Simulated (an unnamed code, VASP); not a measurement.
# AlInSb2: VASP beside the unnamed code, part 2 of 2

One calculation is typed for both programs; each brings its own data sets. How far apart do they land? The cell is taken from a series of runs on this material, whose earlier steps may have relaxed, scaled, displaced or heated it; both programs get it as it stands.

VASP 6.6.1 and the unnamed code.

So far: Starting point; VASP: relaxation of cell and atoms, PBEsol.

### 3. The unnamed code: relaxation of cell and atoms, PBEsol

Level of this step: the unnamed code beside VASP: Kohn-Sham DFT, plane waves, PBEsol (unnamed code).

The unnamed code runs on its default PAW (the set named soft_2) files.

The same cell, functional and mesh now go to the unnamed code, which takes its cutoff from its data sets.

input.yaml reads:

```yaml
crystal:
  lattice:
    - [2.2396093536, 1.2930392279, 7.3161447786]
    - [-2.2396093536, 1.2930392279, 7.3161447786]
    - [0.0, -2.5860779616, 7.3161448659]
  atoms:
    - { symbol: Al, position: [0.999530346, 0.999530346, 0.999530346] }
    - { symbol: In, position: [0.5006734863, 0.5006734863, 0.5006734863] }
    - { symbol: Sb, position: [0.1206849112, 0.1206849112, 0.1206849112] }
    - { symbol: Sb, position: [0.6291112565, 0.6291112565, 0.6291112565] }
kpoints:
  mp_grid: { grid: [9, 9, 9] }
hamiltonian:
  xc: pbesol
scf:
  occupations: { method: fixed }
output:
  forces: true
  stress: true
  eigenvalues: true
  write_density: true
  write_potential: true
  elf: true
  volumetric_format: npy
relax:
  adjacent_minimum: "off"
  f_tol: 0.001
  max_steps: 60
  cell: { stress_tol: 0.01 }
```

Launch:

```console
dft run input.yaml --threads 2 --pin off --max-ram 5120MiB --backend cpu --events-out ev --progress --plain --runs-dir out
```

Numbers of over 12 decimals in the logs are rounded to 6 here.

The program printed:

```text
basis.fft_grid_basis auto: the FFT boxes are laid along the combinations [[1, -1, 0], [0, 1, 0], [0, -1, 1]] of the cell's own vectors, 4.479, 7.760 and 4.479 Å long. The dense box has 30×54×30 points. Along the cell's own vectors, as sized, it would have 54×54×54, 3.24 times as many. Of the 6 symmetry operations that the crystal satisfies within crystal.symmetry.tolerance (time reversal apart; of a slab, those that  [...]
Engine: dft, x86_64-unknown-linux-gnu
Pseudopotentials: kind: paw
Pseudopotential: Al, paw, valence charge 3, recommended cutoff 420 eV (normal), Al.paw
Pseudopotential: In, paw, valence charge 13, recommended cutoff 420 eV (normal), In.paw
Pseudopotential: Sb, paw, valence charge 15, recommended cutoff 420 eV (normal), Sb.paw
Functional definition: PBEsol
  exchange = pbesol_x
  correlation = pbesol_c
Crystal: 4 atoms, lattice volume = 127.121 Å³
Basis set: ecut = 420 eV, 2467 PW (Γ), FFT grids on a1−a2, a2, −a2+a3, exchange–correlation on 60×108×60 points (8 copies of the dense FFT grid, shifted against one another)
Bands: 28, of which v1, the nominal top of the filled ones, is band 23 counted from 1 (22 counted from 0)
Symmetry: 6 space group operations
Space group: R3m (ITA 160), of the structure as read, at distance tolerance 5.0e-5 Å
k-points: 85 of 729 (time reversal used)
Non-local potential: Al, projectors of the file, l = 0: 2, l = 1: 2, l = 2: 1
Non-local potential: In, projectors of the file, l = 0: 2, l = 1: 2, l = 2: 2, l = 3: 2
Non-local potential: Sb, projectors of the file, l = 0: 2, l = 1: 2, l = 2: 2, l = 3: 2
PAW form: soft (Blöchl's): semilocal exchange-correlation on the pseudo side does not see the compensation charge
PAW frozen core: Al, regenerated for the run's functional, and the local potential with it (the file was generated under x = pbe(κ = 0.804, μ = 0.219515), c = pbe(β = 0.066725))
PAW frozen core: In, regenerated for the run's functional, and the local potential with it (the file was generated under x = pbe(κ = 0.804, μ = 0.219515), c = pbe(β = 0.066725))
PAW frozen core: Sb, regenerated for the run's functional, and the local potential with it (the file was generated under x = pbe(κ = 0.804, μ = 0.219515), c = pbe(β = 0.066725))
PAW one-centre angular grid: Al, 110 points (default); XC on 64 Gauss nodes
PAW one-centre angular grid: In, 590 points (default); XC on 64 Gauss nodes
PAW one-centre angular grid: Sb, 590 points (default); XC on 64 Gauss nodes
Initial density: superposition of atomic densities (neutral atoms: chi_scale 0, normalization atom), corrected by the library's trained network
Initial wavefunctions: pseudopotential atomic-orbital guess
Functional: x = pbesol(κ = 0.804, μ = 0.123457), c = pbesol(β = 0.046)
SCF iter   1: F=—  HF=-18866.477482 eV  |F-HF|=—  |Δ(HF+E_count)|=         —  Δρ=3.38e-3  dr2=3.48e-2  ethr=1.77e-3  ⟨swp⟩=5.0  Hψ=9134  notcnv=0  defer=252
preconditioner: auto → Resta (q_TF=auto, 2.303 Å⁻¹)  ε∞=3.2  [insulator: Δε(μ)=0.427 eV  Ē_g=11.279 eV  n_scr=28 (ndim 8)  ℏωp=16.8 eV  f_vac=0.056  ε∞_Penn≈3.2]
SCF iter   2: F=—  HF=-18866.466578 eV  |F-HF|=—  |Δ(HF+E_count)|=   1.09e-2  Δρ=1.91e-3  dr2=8.16e-3  ethr=7.56e-5  ⟨swp⟩=2.2  Hψ=3323  notcnv=0  defer=255
SCF iter   3: F=—  HF=-18866.465293 eV  |F-HF|=—  |Δ(HF+E_count)|=   1.29e-3  Δρ=6.16e-4  dr2=6.72e-4  ethr=1.77e-5  ⟨swp⟩=3.4  Hψ=4849  notcnv=0  defer=255
SCF iter   4: F=—  HF=-18866.465233 eV  |F-HF|=—  |Δ(HF+E_count)|=   5.95e-5  Δρ=2.21e-4  dr2=1.21e-4  ethr=1.46e-6  ⟨swp⟩=2.2  Hψ=4285  notcnv=0  defer=255
SCF iter   5: F=—  HF=-18866.465321 eV  |F-HF|=—  |Δ(HF+E_count)|=   8.78e-5  Δρ=7.78e-5  dr2=9.30e-6  ethr=2.63e-7  ⟨swp⟩=3.0  Hψ=3859  notcnv=0  defer=254
SCF iter   6: F=—  HF=-18866.465316 eV  |F-HF|=—  |Δ(HF+E_count)|=   4.71e-6  Δρ=3.05e-5  dr2=1.47e-6  ethr=2.02e-8  ⟨swp⟩=2.0  Hψ=4293  notcnv=0  defer=102
SCF iter   7: F=-18866.465316 eV  HF=-18866.465316 eV  |F-HF|=6.11e-8  |Δ(HF+E_count)|=   7.00e-8  Δρ=6.59e-6  dr2=5.58e-8  ethr=2.17e-10  ⟨swp⟩=14.9  Hψ=21028  notcnv=0
SCF 1 converged in 7 iterations: F = -18866.465316 eV  dr2 = 5.58e-8
  greatest PAW one-centre occupation: 0.996 electrons in one spin orbital (limit 2), on the Sb atom at site 2 (counted from 0), in its partial waves of l = 2
relax step   1: F+E_penalty+E_count = -18866.46531646 eV  Δ(F+E_penalty+E_count) = +0.000e0 eV  max|allowed force component| = 7.112e-4 eV/Å  Δτ_max = 0.0000 Å  P = -0.003 GPa  Ω = 127.121 Å³  (7 SCF iters, dr2 threshold 1.00e-7 eV, accepted)
Initial density: handed on by an earlier stage of this run
Initial wavefunctions: pseudopotential atomic-orbital guess (no wavefunctions were taken with the density)
iter 1 solved again at ethr=4.02e-7 eV; its pass at ethr=3.10e-3 eV (dr2=1.85e-4 eV) is discarded
SCF iter   1: F=—  HF=-18866.465325 eV  |F-HF|=—  |Δ(HF+E_count)|=         —  Δρ=6.23e-6  dr2=5.32e-8  ethr=4.02e-7  ⟨swp⟩=3.0  Hψ=15287  notcnv=0  defer=254
eigensolver tolerance schedule: the retry pair's looser diagonalisation over-reported the residual by 3477.10 of it (diagonalisation noise at 0.82 of the residual, at the tolerance the schedule requests for it); recorded, not acted on — ethr = c·dr2/N_el stays at c = 1.0e-1
preconditioner: auto → Resta (q_TF=auto, 2.303 Å⁻¹)  ε∞=3.2  [insulator: Δε(μ)=0.405 eV  Ē_g=11.260 eV  n_scr=28 (ndim 8)  ℏωp=16.8 eV  f_vac=0.039  ε∞_Penn≈3.2]
SCF iter   2: F=—  HF=-18866.465316 eV  |F-HF|=—  |Δ(HF+E_count)|=   8.59e-6  Δρ=3.54e-6  dr2=1.90e-8  ethr=1.16e-10  ⟨swp⟩=2.5  Hψ=4339  notcnv=0  defer=227
SCF iter   3: F=—  HF=-18866.465316 eV  |F-HF|=—  |Δ(HF+E_count)|=   4.07e-8  Δρ=1.07e-6  dr2=2.48e-9  ethr=4.13e-11  ⟨swp⟩=2.3  Hψ=3315  notcnv=0  defer=227
SCF iter   4: F=—  HF=-18866.465316 eV  |F-HF|=—  |Δ(HF+E_count)|=   5.54e-9  Δρ=3.30e-7  dr2=2.22e-10  ethr=5.40e-12  ⟨swp⟩=2.0  Hψ=3437  notcnv=0  defer=227
SCF iter   5: F=—  HF=-18866.465316 eV  |F-HF|=—  |Δ(HF+E_count)|=  1.38e-10  Δρ=9.78e-8  dr2=1.82e-11  ethr=1.00e-12  ⟨swp⟩=2.0  Hψ=3676  notcnv=0  defer=227
SCF iter   6: F=-18866.465316 eV  HF=-18866.465316 eV  |F-HF|=3.64e-12  |Δ(HF+E_count)|=  7.28e-12  Δρ=3.09e-8  dr2=1.45e-12  ethr=1.00e-12  ⟨swp⟩=11.9  Hψ=15310  notcnv=0
SCF 2 converged in 6 iterations: F = -18866.465316 eV  dr2 = 1.45e-12
relax step   2: F+E_penalty+E_count = -18866.46531648 eV  Δ(F+E_penalty+E_count) = -2.633e-8 eV  max|allowed force component| = 7.386e-4 eV/Å  Δτ_max = 0.0000 Å  P = -0.002 GPa  Ω = 127.121 Å³  stress off target by 5.61e-3 GPa  SCF on the basis re-selected at this cell (its energy is not comparable with the rows above)  (6 SCF iters)
basis re-selected at this cell: Δ(F+E_penalty+E_count) = -2.633e-8 eV, ΔP = +0.000 GPa vs the last step (what re-selecting the basis moved, of the pressure what is left beyond the Pulay correction that the steps carried, after the strain that the cell walked since its last selection, with what the two solves' SCF thresholds leave and, on support functions, any second-order correction that the steps lacked; it is no m [...]
SCF converged after 6 iterations
Free energy (F): -18866.465316 eV
Harris-Foulkes:  -18866.465316 eV  (|F-HF|=3.64e-12)
Internal energy: -18866.465316 eV  (E = F + TS)
E sigma→0 (E₀):  -18866.465316 eV
Fermi energy:    6.701556 eV
--- Per-component energies (eV) ---
  E_band       = -476.806355
  E_kinetic    = 681.145998
  E_local      = -5352.459557  (includes V_loc(G=0)·N_el)
  E_nonlocal   = 1108.962721
  E_hartree    = 2353.358548
  E_xc         = -526.593210
  E_vxc        = -320.841198  (∫ρ·V_xc dr)
  E_paw        = -13541.126093  (= ΣΔE_a)
  E_vpaw       = -1300.331498  (= ΣTr[D̂ρ^β])
  E_aug_tail   = 0.000019  (compensation charges beyond the density's cutoff)
  E_ewald      = -3590.672498
  E_core_change = 0.918756  (= ΣΔE_core)
  E_smearing   = -0.000000  (= −TS)
  E_closure    = 0.000000  (closes the sum)
  Σ components = -18866.465316   (vs F -18866.465316, Δ=0.00e0)
--- Forces (eV/Å), atoms counted from 1 ---
  atom   1  Al     0.00000000    -0.00000000    -0.00045061
  atom   2  In     0.00000000    -0.00000000    -0.00033958
  atom   3  Sb     0.00000000     0.00000000     0.00005190
  atom   4  Sb    -0.00000000     0.00000000     0.00073864
  max |Σ_I F_I| component: 3.50e-7 eV/Å
--- Stress (GPa, compression-positive) ---
       -0.005607       0.000000       0.000000
        0.000000      -0.005607       0.000000
        0.000000       0.000000       0.003980
  P = ⅓ Tr σ = -0.0024 GPa (-0.024 kbar)
--- Band table (eV; the first three rows and the last of 85) ---
  k-point 0: bands = [... 19 lower, 5.5486, 6.5035, 6.7016, 6.7016, 7.1062, 7.5195, 9.5475, 9.5475, ... 1 higher]
  k-point 1: bands = [... 19 lower, 5.4124, 5.4183, 6.3659, 6.4254, 8.0427, 8.2439, 9.4295, 9.9239, ... 1 higher]
  k-point 2: bands = [... 19 lower, 4.0208, 5.1245, 5.8002, 5.8946, 8.4317, 8.8042, 9.4002, 10.6701, ... 1 higher]
  k-point 84: bands = [... 19 lower, 4.9868, 5.4911, 5.7202, 6.2593, 8.2670, 8.7854, 9.5998, 10.1762, ... 1 higher]
--- Relaxed structure (1 steps of the walk, 1 accepted, 1 SCFs on fresh bases) ---
  F+E_penalty+E_count = -18866.46531648 eV   max|allowed force component| = 7.386e-4 eV/Å   (the final SCF, on the basis selected at the relaxed cell)
  cell:  # Å, volume = 127.1210 Å³
    - [2.239609, 1.293039, 7.316145]
    - [-2.239609, 1.293039, 7.316145]
    - [0.0, -2.586078, 7.316145]
  atoms:
    - { symbol: Al, position: [0.999530, 0.999530, 0.999530] }
    - { symbol: In, position: [0.500673, 0.500673, 0.500673] }
    - { symbol: Sb, position: [0.120685, 0.120685, 0.120685] }
    - { symbol: Sb, position: [0.6291112565, 0.6291112565, 0.629111] }
```

The job ended after 11 s (2 threads of AMD EPYC 9R45 (Zen 5), shared host; peak memory 0.57 GiB).

### 4. Comparison

Known differences besides the potentials themselves: fixed occupations in the unnamed code, narrow Gaussian smearing in VASP; the data sets hold 46 valence electrons in the unnamed code (on its default PAW (the set named soft_2) files) and 26 in VASP; the cutoff is 420 eV in the unnamed code and 500 eV in VASP; the unnamed code makes its cores anew for this functional, VASP keeps those of its PBE data sets; the unnamed code adds a Pulay correction to the stress that steers its cell, VASP none. Total energies have different zeros and are not compared.

Both answers:

```tsv
quantity	unnamed code	VASP	difference
volume (Å³)	127.12	127.48	-0.28 %
edge a after relaxation, in the typed setting (Å)	7.760	7.767	-0.09 %
```

### 5. Summary of results

| Property | Result |
| --- | --- |
| difference in volume (relaxation of cell and atoms, PBEsol) | -0.28 % |

What this shows: The difference in volume is -0.28 % (relaxation of cell and atoms, PBEsol), within the 1.2 % picked in this series as the mark of a large difference, as far as the stopping tolerances let one tell. The data sets hold unlike numbers of valence electrons (46 in the unnamed code and 26 in VASP), so part of the differences may come from the potentials. How closely two codes agree says nothing of how well the functional describes the real material.

[Lines on the potential files, build, host, timing and source positions are cut from VASP's logs without a mark.]

[Logs are printed without paths, hosts, clocks, repeated set-up lines and the standing remarks that a program may print on its own settings, such as how far it seeks lower states.]

[Hosts, paths, dates, database ids (printed as entryN), source tags and the programs' standing remarks are cut or masked in the printed files.]

[VASP runs that did not converge can be left out without a line of their own.]
